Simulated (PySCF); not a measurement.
Gas-phase reaction: GeO₂ + GeCl₄ → 2 GeCl₂ + 2 O

Computed with PySCF (xtb for GFN2) and rigid-rotor harmonic-oscillator thermochemistry at 1 bar. † marks an energy on the PBE0/def2-TZVP geometry and frequencies; other levels use their own. CCSD(T) freezes the core. 6-31G* has spherical d functions here. Open shells (unrestricted): O (multiplicity 3, electronic degeneracy 9); the rest are closed-shell singlets. GFN2 has no spin-polarisation term. Spin-orbit splitting is ignored; it lowers the true energy and changes the entropy of O. B3LYP is the form with VWN-RPA correlation. Ge: all electrons, no relativistic terms. GeO₂: computed as isolated molecules; such fragments, hydroxides, amides, oligomers or adducts are transient or little studied in the gas. CCSD(T) isn't extrapolated to the basis-set limit; its ΔH°(298 K) is 677.9 kJ in def2-SVP and 746.2 kJ in def2-TZVPP. The harmonic model lacks anharmonicity and excited electronic states, which grow with temperature; levels with a mode under 35 cm⁻¹ are left out. Warning, large T1 diagnostic: GeO₂ (CCSD(T)/def2-TZVPP†).

```
level                ΔE electronic, kJ  ΔH°(298 K), kJ  ΔS°(298 K), J/K  ΔG°(1800 K), kJ
-------------------  -----------------  --------------  ---------------  ---------------
B3LYP/6-31G*                       638             627              319               60
B3LYP/def2-TZVP†                   692             680              321              108
BLYP/def2-TZVP†                    734             721              321              150
CCSD(T)/def2-TZVPP†                759             746              321              175
GFN2-xTB                          1343            1333              307              790
M06-2X/def2-TZVP†                  760             747              321              176
PBE/def2-SVP                       795             783              318              219
PBE/def2-TZVP†                     806             793              321              222
PBE0/def2-TZVP                     722             710              321              139
ωB97M-V/def2-TZVP†                 730             718              321              147
```
ΔH° is lowest at B3LYP/6-31G* and highest at GFN2-xTB. No reference value is set beside these.
